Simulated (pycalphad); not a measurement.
Source of the numbers: pycalphad with the COST 507 light-alloy database (1999); pressure 1 atm. No gas phase is included, though pure Al would boil below 2777 °C. These are 1990s assessments: newer ones move some temperatures and phases. Kinetics are ignored, which matters at the lower temperatures.

Task: How does the equilibrium phase assembly of Al-25.7Ta (at.%) change on cooling from 2777 °C to 227 °C?

Result: 
```
T (°C)          phases above          phases below
------  --------------------  --------------------
1628.4                liquid    AL3M_D022 + liquid
1553.4    AL3M_D022 + liquid  AL3M_D022 + AL3TA2_H
1225.0  AL3M_D022 + AL3TA2_H  AL3M_D022 + AL3TA2_L
```
Changes were sought between steps of 75 K, so a narrower field can be missed.

Database names, with the compositions (at.%) that they take in these runs: AL3M_D022: Al 75 Ta 25; AL3TA2_H: Al 60 Ta 40; AL3TA2_L: Al 60 Ta 40.
